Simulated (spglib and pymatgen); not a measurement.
NaHoO2 structure problem

An unreduced description of a crystal follows.

```
CELL_PARAMETERS angstrom
     -1.68783    -0.97447    -5.46116
      0.00000    -1.94894     5.46116
     -3.37566     0.00000     0.00000
ATOMIC_POSITIONS crystal
  Ho 0.36475 0.22340 0.31880
  Na 0.36475 0.72340 0.81880
  O  0.88905 0.96125 0.05665
  O  0.84045 0.48555 0.58095
```

Problem. What is the symmetry of this crystal? Give space group, standard cell and sites.

Solution. Trigonal, point group -3m, Pearson symbol hR4; the primitive cell holds 4 atoms. Sites, in one of the equivalent choices of origin:

Space group R-3m, hexagonal axes (No. 166); a = 3.3757 Å, b = 3.3757 Å, c = 16.3835 Å, α = 90.00°, β = 90.00°, γ = 120.00°

```json
[
 {"atom": "Na", "site": "3b", "symmetry": "-3m", "x": "0.0000", "y": "0.0000", "z": "0.5000"},
 {"atom": "Ho", "site": "3a", "symmetry": "-3m", "x": "0.0000", "y": "0.0000", "z": "0.0000"},
 {"atom": "O", "site": "6c", "symmetry": "3m", "x": "0.0000", "y": "0.0000", "z": "0.2621"}
]
```

Coordinates from mp-1101151 of the Materials Project (computed, not measured). Analysis: spglib and pymatgen, 0.01 Å.
